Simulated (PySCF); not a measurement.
Gas-phase reaction: 3 Ga(CH3)3.NH3 + 4 C3H6 (propylene) ⇌ 3 Ga(CH3)2NH2 + 3 CH3C(CH3)2CH3

Computed with PySCF and rigid-rotor harmonic-oscillator thermochemistry at 1 bar. † marks an energy on the PBE0/def2-TZVP geometry and frequencies; other levels use their own. MP2 freezes the core. 6-31G* has spherical d functions here. All species are closed-shell singlets. B3LYP is the form with VWN-RPA correlation. Ga: all electrons, no relativistic terms. Adducts (Ga(CH3)3.NH3) have no counterpoise correction, and HF, PBE, BLYP, B3LYP and PBE0 lack dispersion. Methyl groups turn as free rotors in Ga(CH3)2NH2. Ga(CH3)2NH2: computed as isolated molecules; such fragments, hydroxides, amides, oligomers or adducts are transient or little studied in the gas. MP2 isn't extrapolated to the basis-set limit; its ΔH°(298 K) is -422.7 kJ in def2-SVP and -391.2 kJ in def2-TZVPP. The harmonic model lacks anharmonicity and excited electronic states, which grow with temperature; levels with a mode under 35 cm⁻¹ are left out. Internal rotation in C3H6 (propylene), CH3C(CH3)2CH3 is treated as a harmonic vibration of one conformer, which makes the entropy rough. Soft modes under 120 cm⁻¹ make the harmonic entropy rough for Ga(CH3)3.NH3.

| level | ΔE electronic, kJ | ΔH°(298 K), kJ | ΔS°(298 K), J/K | ΔG°(1400 K), kJ |
|---|---|---|---|---|
| B3LYP/6-31G* | -372 | -357 | -351 | 174 |
| B3LYP/def2-TZVP† | -314 | -300 | -347 | 225 |
| BLYP/def2-TZVP† | -270 | -256 | -347 | 269 |
| MP2/def2-SVP† | -437 | -423 | -347 | 102 |
| LDA/def2-TZVP† | -474 | -459 | -347 | 66 |
| ωB97M-V/def2-TZVP† | -379 | -364 | -347 | 161 |
| ωB97X-V/def2-TZVP† | -415 | -401 | -347 | 124 |
ΔH° is lowest at LDA/def2-TZVP† and highest at BLYP/def2-TZVP†. No reference value is set beside these.
